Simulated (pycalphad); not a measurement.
Source of the numbers: pycalphad with the COST 507 light-alloy database (1999); pressure 1 atm. The database dates from 1999; later assessments differ in places, in temperatures and in the compounds included. Diffusion is slow at the low end, where real alloys seldom reach equilibrium.

Molar enthalpy of Ti-38Ta (at.%) in equilibrium (SER reference):

| T (°C) | H (kJ/mol) | phases |
|---|---|---|
| 2577 | 113.05 | LIQUID |
| 2427 | 106.41 | LIQUID |
| 2277 | 99.81 | LIQUID |
| 2202 | 96.52 | LIQUID |
| 2127 | 93.25 | LIQUID |
| 1977 | 70.36 | BCC_A2 + LIQUID |
| 1902 | 63.69 | BCC_A2 |
| 1827 | 60.90 | BCC_A2 |
| 1677 | 55.49 | BCC_A2 |
| 1527 | 50.33 | BCC_A2 |
| 1377 | 45.40 | BCC_A2 |
| 1227 | 40.68 | BCC_A2 |
| 1077 | 36.11 | BCC_A2 |
| 927 | 31.68 | BCC_A2 |
| 777 | 27.35 | BCC_A2 |
| 627 | 23.07 | BCC_A2 + HCP_A3 |
| 477 | 14.30 | HCP_A3 + BCC_A2 |
| 327 | 8.91 | HCP_A3 + BCC_A2 |

Cooling from 2127 °C to 1902 °C, across the freezing range, releases 29.6 kJ/mol, or 300 J/g. The slope is 44 J/(mol K) in the liquid and 37 J/(mol K) just below the solidus, where it includes any heat of precipitation. Liquidus 2103 °C, solidus 1953 °C. Changes were sought between steps of 75 K, so a narrower field can be missed.

BCC_A2 is bcc; HCP_A3 is hcp.
